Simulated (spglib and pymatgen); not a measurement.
```
Er6IrI10
1.0
    7.63576     0.00000     0.00000
   -2.42463     9.23039     0.00000
   -1.17840    -3.29608     8.98777
Er Ir I
6 1 10
Direct
  0.53030   0.72180   0.41820
  0.46970   0.27820   0.58180
  0.14990   0.87400   0.33330
  0.85010   0.12600   0.66670
  0.61380   0.04120   0.25800
  0.38620   0.95880   0.74200
  0.50000   0.00000   0.50000
  0.71630   0.73850   0.15120
  0.28370   0.26150   0.84880
  0.04770   0.18630   0.40810
  0.95230   0.81370   0.59190
  0.58630   0.37300   0.32020
  0.41370   0.62700   0.67980
  0.14790   0.54550   0.22490
  0.85210   0.45450   0.77510
  0.76270   0.09020   0.96530
  0.23730   0.90980   0.03470
```

**Question.** Give the reciprocal lattice vectors (with 2π) and the volume of the Brillouin zone.

**Answer.** rows in 1/Å:
```
0.8229  0.2161  0.1872
0.0000  0.6807  0.2496
0.0000  0.0000  0.6991
```

Zone volume 0.3916 Å⁻³.

**Question.** How many irreducible k-points remain of a Γ-centred 5×4×4 mesh, with time reversal?

**Answer.** 42 of 80.

Coordinates from mp-1188271 of the Materials Project (computed, not measured). Worked out with spglib and pymatgen to 0.01 Å.
